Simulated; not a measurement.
Input (HF/3-21G): The .json file is the Basis Set Exchange's 3-21G.

Input for the program:
```yaml
crystal:
  periodic: [false, false, false]
  atoms:
    - {symbol: C, position_ang: [1.90915557, -0.23592117, 0.04459672]}
    - {symbol: C, position_ang: [0.62376776, -0.47269848, -0.30697141]}
    - {symbol: O, position_ang: [0.10096473, -1.34444605, -1.08021423]}
    - {symbol: C, position_ang: [-0.39531585, 0.47791152, 0.33948961]}
    - {symbol: O, position_ang: [-0.13422995, 1.38616478, 1.11000351]}
    - {symbol: C, position_ang: [-1.82523324, 0.17804347, -0.08124826]}
    - {symbol: H, position_ang: [2.70516555, -0.84070388, -0.34840484]}
    - {symbol: H, position_ang: [2.15494215, 0.55760300, 0.71996931]}
    - {symbol: H, position_ang: [-1.89701253, 0.24116514, -1.15873514]}
    - {symbol: H, position_ang: [-2.06246179, -0.84507031, 0.17774089]}
    - {symbol: H, position_ang: [-2.50875701, 0.86924415, 0.39591569]}
basis:
  gaussian:
    orbitals: 3-21G.json
hamiltonian:
  xc: {name: HF}
total_charge: -1
phonons: {temperatures: {t_min: 298.15, t_max: 298.15, t_step: 100}}
```

Output:

```
Functional definition: HF
integrals: 0.02 GiB planned
850 factors; integrals over basis functions are off by at most 6.5e-4 eV
mean field: 0.17 GiB planned
mean field evaluation 1: about -8223.1952 eV, gradient 4.2e1 eV
mean field evaluation 2: about -8223.5123 eV, gradient 4.3e1 eV
mean field evaluation 4: about -8227.7834 eV, gradient 4.1e0 eV
mean field evaluation 8: about -8227.8570 eV, gradient 4.9e-1 eV
mean field -8227.85945442 eV, -302.3682579066 hartree, gradient 6.2e-5 eV, S^2 0.000000; 0 other end points of the search recorded, 0 dependent functions left out
the calculation of the forces begins
reference -8227.85945442 eV, -302.3682579066 hartree; 23, 23 occupied and 41, 41 virtual orbitals, 850 factors
these checks for a lower state are left out or cut short: stability, starts, cluster_reference, orbital_swaps, neighbouring_geometries, increment
integrals: 0.02 GiB planned
850 factors; integrals over basis functions are off by at most 6.5e-4 eV
mean field: 0.17 GiB planned
mean field evaluation 16: about -8227.4441 eV, gradient 1.2e0 eV
mean field -8227.85922791 eV, -302.3682495824 hartree, gradient 3.2e-6 eV, S^2 0.000000; 0 other end points of the search recorded, 0 dependent functions left out
the calculation of the forces begins
reference -8227.85922791 eV, -302.3682495824 hartree; 23, 23 occupied and 41, 41 virtual orbitals, 850 factors
these checks for a lower state are left out or cut short: stability, starts, cluster_reference, orbital_swaps, neighbouring_geometries, increment
integrals: 0.02 GiB planned
850 factors; integrals over basis functions are off by at most 6.4e-4 eV
mean field: 0.17 GiB planned
mean field evaluation 32: about -8227.8592 eV, gradient 1.3e-4 eV
mean field -8227.85922870 eV, -302.3682496114 hartree, gradient 3.2e-6 eV, S^2 0.000000; 0 other end points of the search recorded, 0 dependent functions left out
the calculation of the forces begins
reference -8227.85922870 eV, -302.3682496114 hartree; 23, 23 occupied and 41, 41 virtual orbitals, 850 factors
these checks for a lower state are left out or cut short: stability, starts, cluster_reference, orbital_swaps, neighbouring_geometries, increment
integrals: 0.02 GiB planned
850 factors; integrals over basis functions are off by at most 6.5e-4 eV
mean field: 0.17 GiB planned
mean field -8227.85931393 eV, -302.3682527436 hartree, gradient 3.2e-6 eV, S^2 0.000000; 0 other end points of the search recorded, 0 dependent functions left out
the calculation of the forces begins
reference -8227.85931393 eV, -302.3682527436 hartree; 23, 23 occupied and 41, 41 virtual orbitals, 850 factors
these checks for a lower state are left out or cut short: stability, starts, cluster_reference, orbital_swaps, neighbouring_geometries, increment
integrals: 0.02 GiB planned
850 factors; integrals over basis functions are off by at most 6.5e-4 eV
mean field: 0.17 GiB planned
mean field -8227.85931307 eV, -302.3682527121 hartree, gradient 3.2e-6 eV, S^2 0.000000; 0 other end points of the search recorded, 0 dependent functions left out
the calculation of the forces begins
reference -8227.85931307 eV, -302.3682527121 hartree; 23, 23 occupied and 41, 41 virtual orbitals, 850 factors
these checks for a lower state are left out or cut short: stability, starts, cluster_reference, orbital_swaps, neighbouring_geometries, increment
integrals: 0.02 GiB planned
850 factors; integrals over basis functions are off by at most 6.5e-4 eV
mean field: 0.17 GiB planned
mean field -8227.85923608 eV, -302.3682498825 hartree, gradient 3.3e-6 eV, S^2 0.000000; 0 other end points of the search recorded, 0 dependent functions left out
the calculation of the forces begins
reference -8227.85923608 eV, -302.3682498825 hartree; 23, 23 occupied and 41, 41 virtual orbitals, 850 factors
these checks for a lower state are left out or cut short: stability, starts, cluster_reference, orbital_swaps, neighbouring_geometries, increment
integrals: 0.02 GiB planned
850 factors; integrals over basis functions are off by at most 6.5e-4 eV
mean field: 0.17 GiB planned
mean field evaluation 64: about -8227.4438 eV, gradient 1.2e0 eV
mean field -8227.85923639 eV, -302.3682498939 hartree, gradient 3.2e-6 eV, S^2 0.000000; 0 other end points of the search recorded, 0 dependent functions left out
the calculation of the forces begins
reference -8227.85923639 eV, -302.3682498939 hartree; 23, 23 occupied and 41, 41 virtual orbitals, 850 factors
these checks for a lower state are left out or cut short: stability, starts, cluster_reference, orbital_swaps, neighbouring_geometries, increment
integrals: 0.02 GiB planned
850 factors; integrals over basis functions are off by at most 6.5e-4 eV
mean field: 0.17 GiB planned
[...]
integrals: 0.02 GiB planned
850 factors; integrals over basis functions are off by at most 6.5e-4 eV
mean field: 0.17 GiB planned
mean field -8227.85943787 eV, -302.3682572983 hartree, gradient 3.2e-6 eV, S^2 0.000000; 0 other end points of the search recorded, 0 dependent functions left out
the calculation of the forces begins
reference -8227.85943787 eV, -302.3682572983 hartree; 23, 23 occupied and 41, 41 virtual orbitals, 850 factors
these checks for a lower state are left out or cut short: stability, starts, cluster_reference, orbital_swaps, neighbouring_geometries, increment
integrals: 0.02 GiB planned
850 factors; integrals over basis functions are off by at most 6.5e-4 eV
mean field: 0.17 GiB planned
mean field -8227.85943919 eV, -302.3682573467 hartree, gradient 3.2e-6 eV, S^2 0.000000; 0 other end points of the search recorded, 0 dependent functions left out
the calculation of the forces begins
reference -8227.85943919 eV, -302.3682573467 hartree; 23, 23 occupied and 41, 41 virtual orbitals, 850 factors
these checks for a lower state are left out or cut short: stability, starts, cluster_reference, orbital_swaps, neighbouring_geometries, increment
integrals: 0.02 GiB planned
850 factors; integrals over basis functions are off by at most 6.5e-4 eV
mean field: 0.17 GiB planned
mean field evaluation 320: about -8227.4445 eV, gradient 1.1e0 eV
mean field -8227.85943651 eV, -302.3682572481 hartree, gradient 3.2e-6 eV, S^2 0.000000; 0 other end points of the search recorded, 0 dependent functions left out
the calculation of the forces begins
reference -8227.85943651 eV, -302.3682572481 hartree; 23, 23 occupied and 41, 41 virtual orbitals, 850 factors
these checks for a lower state are left out or cut short: stability, starts, cluster_reference, orbital_swaps, neighbouring_geometries, increment
integrals: 0.02 GiB planned
850 factors; integrals over basis functions are off by at most 6.5e-4 eV
mean field: 0.17 GiB planned
mean field -8227.85943664 eV, -302.3682572530 hartree, gradient 3.2e-6 eV, S^2 0.000000; 0 other end points of the search recorded, 0 dependent functions left out
the calculation of the forces begins
reference -8227.85943664 eV, -302.3682572530 hartree; 23, 23 occupied and 41, 41 virtual orbitals, 850 factors
these checks for a lower state are left out or cut short: stability, starts, cluster_reference, orbital_swaps, neighbouring_geometries, increment
integrals: 0.02 GiB planned
850 factors; integrals over basis functions are off by at most 6.5e-4 eV
mean field: 0.17 GiB planned
mean field -8227.85943849 eV, -302.3682573212 hartree, gradient 3.2e-6 eV, S^2 0.000000; 0 other end points of the search recorded, 0 dependent functions left out
the calculation of the forces begins
reference -8227.85943849 eV, -302.3682573212 hartree; 23, 23 occupied and 41, 41 virtual orbitals, 850 factors
these checks for a lower state are left out or cut short: stability, starts, cluster_reference, orbital_swaps, neighbouring_geometries, increment
integrals: 0.02 GiB planned
850 factors; integrals over basis functions are off by at most 6.5e-4 eV
mean field: 0.17 GiB planned
mean field evaluation 352: about -8227.8594 eV, gradient 1.8e-6 eV
mean field -8227.85943816 eV, -302.3682573090 hartree, gradient 3.2e-6 eV, S^2 0.000000; 0 other end points of the search recorded, 0 dependent functions left out
the calculation of the forces begins
reference -8227.85943816 eV, -302.3682573090 hartree; 23, 23 occupied and 41, 41 virtual orbitals, 850 factors
these checks for a lower state are left out or cut short: stability, starts, cluster_reference, orbital_swaps, neighbouring_geometries, increment
integrals: 0.02 GiB planned
850 factors; integrals over basis functions are off by at most 6.5e-4 eV
mean field: 0.17 GiB planned
mean field -8227.85933901 eV, -302.3682536652 hartree, gradient 3.2e-6 eV, S^2 0.000000; 0 other end points of the search recorded, 0 dependent functions left out
the calculation of the forces begins
reference -8227.85933901 eV, -302.3682536652 hartree; 23, 23 occupied and 41, 41 virtual orbitals, 850 factors
these checks for a lower state are left out or cut short: stability, starts, cluster_reference, orbital_swaps, neighbouring_geometries, increment
integrals: 0.02 GiB planned
850 factors; integrals over basis functions are off by at most 6.5e-4 eV
mean field: 0.17 GiB planned
mean field -8227.85934006 eV, -302.3682537037 hartree, gradient 3.2e-6 eV, S^2 0.000000; 0 other end points of the search recorded, 0 dependent functions left out
the calculation of the forces begins
reference -8227.85934006 eV, -302.3682537037 hartree; 23, 23 occupied and 41, 41 virtual orbitals, 850 factors
these checks for a lower state are left out or cut short: stability, starts, cluster_reference, orbital_swaps, neighbouring_geometries, increment
integrals: 0.02 GiB planned
850 factors; integrals over basis functions are off by at most 6.5e-4 eV
mean field: 0.17 GiB planned
mean field -8227.85937908 eV, -302.3682551380 hartree, gradient 3.2e-6 eV, S^2 0.000000; 0 other end points of the search recorded, 0 dependent functions left out
the calculation of the forces begins
reference -8227.85937908 eV, -302.3682551380 hartree; 23, 23 occupied and 41, 41 virtual orbitals, 850 factors
these checks for a lower state are left out or cut short: stability, starts, cluster_reference, orbital_swaps, neighbouring_geometries, increment
integrals: 0.02 GiB planned
850 factors; integrals over basis functions are off by at most 6.5e-4 eV
mean field: 0.17 GiB planned
mean field evaluation 384: about -8227.4445 eV, gradient 1.1e0 eV
mean field -8227.85937828 eV, -302.3682551085 hartree, gradient 3.2e-6 eV, S^2 0.000000; 0 other end points of the search recorded, 0 dependent functions left out
the calculation of the forces begins
reference -8227.85937828 eV, -302.3682551085 hartree; 23, 23 occupied and 41, 41 virtual orbitals, 850 factors
these checks for a lower state are left out or cut short: stability, starts, cluster_reference, orbital_swaps, neighbouring_geometries, increment
integrals: 0.02 GiB planned
850 factors; integrals over basis functions are off by at most 6.5e-4 eV
mean field: 0.17 GiB planned
mean field -8227.85941749 eV, -302.3682565494 hartree, gradient 3.2e-6 eV, S^2 0.000000; 0 other end points of the search recorded, 0 dependent functions left out
the calculation of the forces begins
reference -8227.85941749 eV, -302.3682565494 hartree; 23, 23 occupied and 41, 41 virtual orbitals, 850 factors
these checks for a lower state are left out or cut short: stability, starts, cluster_reference, orbital_swaps, neighbouring_geometries, increment
integrals: 0.02 GiB planned
850 factors; integrals over basis functions are off by at most 6.5e-4 eV
mean field: 0.17 GiB planned
mean field -8227.85941738 eV, -302.3682565453 hartree, gradient 3.2e-6 eV, S^2 0.000000; 0 other end points of the search recorded, 0 dependent functions left out
the calculation of the forces begins
reference -8227.85941738 eV, -302.3682565453 hartree; 23, 23 occupied and 41, 41 virtual orbitals, 850 factors
Total energy: -8227.85945442 eV, -302.3682579066 hartree
Atom 0 at     1.909156    -0.235921     0.044597 Å, force     0.000100     0.000027     0.000034 eV/Å
Atom 1 at     0.623768    -0.472698    -0.306971 Å, force     0.000080    -0.000212    -0.000162 eV/Å
Atom 2 at     0.100965    -1.344446    -1.080214 Å, force    -0.000020     0.000192     0.000154 eV/Å
Atom 3 at    -0.395316     0.477912     0.339490 Å, force     0.000099    -0.000170    -0.000126 eV/Å
Atom 4 at    -0.134230     1.386165     1.110004 Å, force     0.000058    -0.000009    -0.000000 eV/Å
Atom 5 at    -1.825233     0.178043    -0.081248 Å, force     0.000015    -0.000043    -0.000033 eV/Å
Atom 6 at     2.705166    -0.840704    -0.348405 Å, force     0.000060     0.000044     0.000043 eV/Å
Atom 7 at     2.154942     0.557603     0.719969 Å, force    -0.000356     0.000015    -0.000032 eV/Å
Atom 8 at    -1.897013     0.241165    -1.158735 Å, force    -0.000028     0.000069     0.000011 eV/Å
Atom 9 at    -2.062462    -0.845070     0.177741 Å, force    -0.000034     0.000029     0.000061 eV/Å
Atom 10 at    -2.508757     0.869244     0.395916 Å, force     0.000026     0.000058     0.000050 eV/Å
Dipole moment:    -0.650495     0.346571     0.201151 e Å
Vibrations: 70.44 115.04 321.78 435.46 457.39 570.47 588.33 726.28 751.52 786.22 879.06 1031.00 1126.91 1153.01 1256.91 1389.64 1531.98 1604.66 1617.60 1637.01 1760.01 1898.52 3213.82 3289.84 3290.20 3313.27 3403.34 cm⁻¹, zero-point energy 2.369320 eV
```

The blocks after the first are displaced geometries, from whose forces the wavenumbers follow.

The dipole moment of an ion depends on the origin.
